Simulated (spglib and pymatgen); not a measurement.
```yaml
crystal:
  lattice:
    - [6.48604, 0.00000, 0.00000]
    - [0.00000, 6.48604, 0.00000]
    - [0.00000, 0.00000, 6.79483]
  atoms:
    - { symbol: Ga, position: [0.65438, 0.34562, 0.73390] }
    - { symbol: Ga, position: [0.34562, 0.65438, 0.26610] }
    - { symbol: Ga, position: [0.15438, 0.15438, 0.23390] }
    - { symbol: Ga, position: [0.84562, 0.84562, 0.76610] }
    - { symbol: Ga, position: [0.34562, 0.65438, 0.73390] }
    - { symbol: Ga, position: [0.65438, 0.34562, 0.26610] }
    - { symbol: Ga, position: [0.84562, 0.84562, 0.23390] }
    - { symbol: Ga, position: [0.15438, 0.15438, 0.76610] }
    - { symbol: Ga, position: [0.00000, 0.50000, 0.00000] }
    - { symbol: Ga, position: [0.00000, 0.50000, 0.50000] }
    - { symbol: Ga, position: [0.50000, 0.00000, 0.50000] }
    - { symbol: Ga, position: [0.50000, 0.00000, 0.00000] }
    - { symbol: Os, position: [0.83877, 0.16123, 0.00000] }
    - { symbol: Os, position: [0.16123, 0.83877, 0.00000] }
    - { symbol: Os, position: [0.33877, 0.33877, 0.50000] }
    - { symbol: Os, position: [0.66123, 0.66123, 0.50000] }
```

Task: Give it as an XYZ file.

Result: 
```xyz
16
Lattice="6.4860 0.0000 0.0000 0.0000 6.4860 0.0000 0.0000 0.0000 6.7948" Properties=species:S:1:pos:R:3 pbc="T T T"
Ga     4.2443     2.2417     4.9867
Ga     2.2417     4.2443     1.8081
Ga     1.0013     1.0013     1.5893
Ga     5.4847     5.4847     5.2055
Ga     2.2417     4.2443     4.9867
Ga     4.2443     2.2417     1.8081
Ga     5.4847     5.4847     1.5893
Ga     1.0013     1.0013     5.2055
Ga     0.0000     3.2430     0.0000
Ga     0.0000     3.2430     3.3974
Ga     3.2430     0.0000     3.3974
Ga     3.2430     0.0000     0.0000
Os     5.4403     1.0457     0.0000
Os     1.0457     5.4403     0.0000
Os     2.1973     2.1973     3.3974
Os     4.2888     4.2888     3.3974
```

Coordinates from mp-570844 of the Materials Project (computed, not measured). (spglib and pymatgen; tolerance 0.01 Å.)
